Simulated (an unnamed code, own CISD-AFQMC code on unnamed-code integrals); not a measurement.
HAlFO, SMILES `[OH][Al-][F]` (excited triplet; H–O–Al–F torsion 100°) (charge -1, multiplicity 3). This triplet is an excited state, 1.85 eV above the relaxed singlet at the level composite: frozen-core CCSD(T) with HF/aug-cc-pVQZ and the correlation energy extrapolated as X^-3 from aug-cc-pVTZ and aug-cc-pVQZ, plus CCSDT(Q) minus CCSD(T) in aug-cc-pVDZ // PBE0-D3(BJ)/def2-TZVPD (unnamed code).

Cartesian coordinates (Å):
```xyz
4

O     -0.9873     0.1170     0.3917
Al     0.5769     0.6144    -0.2601
F      1.8981    -0.3862     0.1494
H     -1.4877    -0.3451    -0.2809
```
Charge -1, spin multiplicity 3.

Frozen-core energies in aug-cc-pVDZ from the unnamed code at a geometry from PBE0-D3(BJ)/def2-TZVPD; the HF reference has <S^2> = 2.00 and the T1 diagnostic is 0.019.

| level | energy (Ha) |
|---|---|
| HF | -416.91672 |
| MP2 | -417.38256 |
| CCSD | -417.39001 |
| CCSD(T) | -417.40292 |

Q: Estimate the energies of CCSDT, phaseless AFQMC, CISD trial (own CISD-AFQMC code on the unnamed code integrals; ±0.39 mHa) and CCSDT(Q), and give each level's difference from CCSDT(Q).

A: 
```json
[
 {"level": "MP2", "energy (Ha)": "-417.38256", "difference from CCSDT(Q) (mHa)": "22.13"},
 {"level": "CCSD", "energy (Ha)": "-417.39001", "difference from CCSDT(Q) (mHa)": "14.67"},
 {"level": "CCSD(T)", "energy (Ha)": "-417.40292", "difference from CCSDT(Q) (mHa)": "1.76"},
 {"level": "CCSDT", "energy (Ha)": "-417.40364", "difference from CCSDT(Q) (mHa)": "1.04"},
 {"level": "phaseless AFQMC, CISD trial (own CISD-AFQMC code on the unnamed code integrals; ±0.39 mHa)", "energy (Ha)": "-417.40490", "difference from CCSDT(Q) (mHa)": "-0.22"},
 {"level": "CCSDT(Q)", "energy (Ha)": "-417.40468", "difference from CCSDT(Q) (mHa)": "0.00"}
]
```
